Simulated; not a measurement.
System: O vacancy in corundum (charge state +1). Computed with PBE, PAW (plane waves to 420 eV).

Settings: 120 host sites, the relaxed PBE lattice, the Γ point alone, smearing 0.01 eV, spin-polarised, no image-charge correction. No zero-point or tunnelling terms. The charge state is imposed; whether it is stable for some Fermi level was not computed. The spin state grew from a typed start, and others were not tried. Forms of the defect that were not tried may lie lower.

Barriers: single points on a 2×2×2 k-point mesh shifted by half a step along c at the bands' geometries (they differ from the bands' own by up to 0.15 eV, and are uncertain by about as much).

The step: a nearby O atom hops onto the vacant site. Atoms about the jump, Cartesian Å from the middle of the jump, before and after:

```tsv
atom	x0	y0	z0	x1	y1	z1
O1	0.26	-0.68	1.07	-0.26	0.68	-1.07
Al2	-1.26	-0.78	-0.18	-1.28	-0.68	-0.32
Al3	1.28	0.68	0.31	1.26	0.78	0.17
O4	1.88	-0.55	-1.09	1.93	-0.57	-1.07
O5	-1.93	0.57	1.07	-1.88	0.55	1.09
O6	-0.48	-2.19	-1.09	-0.45	-2.16	-1.06
O7	0.44	2.16	1.05	0.48	2.19	1.09
Al8	-1.21	-0.70	2.47	-1.28	-0.71	2.50
Al9	1.28	0.71	-2.50	1.21	0.70	-2.47
O10	-1.94	-2.00	1.11	-1.88	-1.93	1.10
O11	1.88	1.93	-1.10	1.94	2.00	-1.11
Al12	1.18	-2.08	-1.94	1.21	-2.08	-1.94
Al13	-1.21	2.08	1.94	-1.18	2.08	1.94
Al14	1.20	-2.09	1.94	1.26	-2.16	2.01
O15	2.90	0.58	1.10	2.87	0.58	1.09
O16	-2.87	-0.58	-1.09	-2.90	-0.58	-1.11
Al17	-1.27	2.16	-2.02	-1.20	2.09	-1.95
O18	-0.46	0.80	3.28	-0.45	0.77	3.24
O19	0.44	-0.77	-3.24	0.46	-0.80	-3.28
O20	2.86	-1.96	1.08	2.87	-1.97	1.10
O21	-2.87	1.97	-1.10	-2.86	1.96	-1.08
Al22	3.62	-0.70	-0.24	3.61	-0.70	-0.25
Al23	-3.61	0.70	0.25	-3.62	0.70	0.24
Al24	-1.21	-3.51	0.25	-1.18	-3.46	0.25
Al25	1.18	3.46	-0.25	1.21	3.51	-0.25
O26	0.46	-3.59	1.09	0.48	-3.58	1.10
O27	-0.48	3.58	-1.10	-0.46	3.59	-1.09
O28	1.94	-0.81	3.27	1.93	-0.82	3.26
O29	-1.93	0.82	-3.26	-1.94	0.81	-3.27
O30	-0.27	-2.08	3.28	-0.26	-2.07	3.26
O31	0.26	2.07	-3.26	0.27	2.08	-3.28
```

Give the saddle-point geometry and the barrier.


| atom | x | y | z |
|---|---|---|---|
| O1 | 0.00 | -0.01 | 0.00 |
| Al2 | -1.40 | -0.87 | -0.26 |
| Al3 | 1.40 | 0.87 | 0.26 |
| O4 | 2.06 | -0.56 | -1.21 |
| O5 | -2.06 | 0.55 | 1.20 |
| O6 | -0.50 | -2.27 | -1.11 |
| O7 | 0.50 | 2.26 | 1.11 |
| Al8 | -1.30 | -0.69 | 2.50 |
| Al9 | 1.30 | 0.68 | -2.51 |
| O10 | -1.91 | -1.99 | 1.12 |
| O11 | 1.91 | 1.99 | -1.12 |
| Al12 | 1.19 | -2.05 | -1.92 |
| Al13 | -1.19 | 2.05 | 1.91 |
| Al14 | 1.24 | -2.16 | 2.00 |
| O15 | 2.93 | 0.60 | 1.11 |
| O16 | -2.93 | -0.60 | -1.12 |
| Al17 | -1.25 | 2.16 | -2.02 |
| O18 | -0.44 | 0.78 | 3.23 |
| O19 | 0.44 | -0.78 | -3.23 |
| O20 | 2.85 | -1.96 | 1.07 |
| O21 | -2.85 | 1.95 | -1.08 |
| Al22 | 3.64 | -0.72 | -0.29 |
| Al23 | -3.64 | 0.71 | 0.28 |
| Al24 | -1.18 | -3.53 | 0.24 |
| Al25 | 1.18 | 3.53 | -0.25 |
| O26 | 0.48 | -3.58 | 1.09 |
| O27 | -0.48 | 3.58 | -1.10 |
| O28 | 1.93 | -0.81 | 3.25 |
| O29 | -1.93 | 0.80 | -3.26 |
| O30 | -0.28 | -2.07 | 3.26 |
| O31 | 0.28 | 2.06 | -3.27 |
It lies 3.20 eV above the start and 3.20 eV above the end. The program found a first-order saddle point.
